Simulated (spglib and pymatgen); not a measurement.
Space group Imma (No. 74); a = 7.316 Å, b = 7.442 Å, c = 10.452 Å, α = β = γ = 90.00°

```tsv
atom	site	symmetry	x	y	z
Rb	4e	mm2	0.0000	0.7500	0.1254
Nb	4b	2/m..	0.0000	0.0000	0.5000
Te	4c	.2/m.	0.2500	0.2500	0.2500
O	4e	mm2	0.0000	0.2500	0.1777
O	4e	mm2	0.0000	0.2500	0.5634
O	16j	1	0.3039	0.0631	0.1278
```

Question: Describe the stacking of atomic layers parallel to (100) and the surface mesh of an ideal cut.

Answer: Surface mesh 7.442 Å × 10.452 Å, angle 90.0°, area 77.78 Å². The stacking repeats (up to a lateral shift) every 3.658 Å. Layers (atoms within 0.1 Å grouped), per mesh:

| layer | height (Å) | atoms | formal charge | gap to next (Å) |
|---|---|---|---|---|
| 1 | 0.00 | O4 | -8 | 0.39 |
| 2 | 0.39 | Te2 | +12 | 0.39 |
| 3 | 0.79 | O4 | -8 | 1.43 |
| 4 | 2.22 | Nb2 O4 Rb2 | +4 | 1.43 |

With formal charges Rb +1, Nb +5, Te +6, O -2: every repeat unit of whole layers carries a dipole, Tasker type III (polar); the ideal cut needs charge compensation.

Structure: Materials Project mp-1219576, relaxed with DFT. By spglib and pymatgen, symprec 0.01 Å.
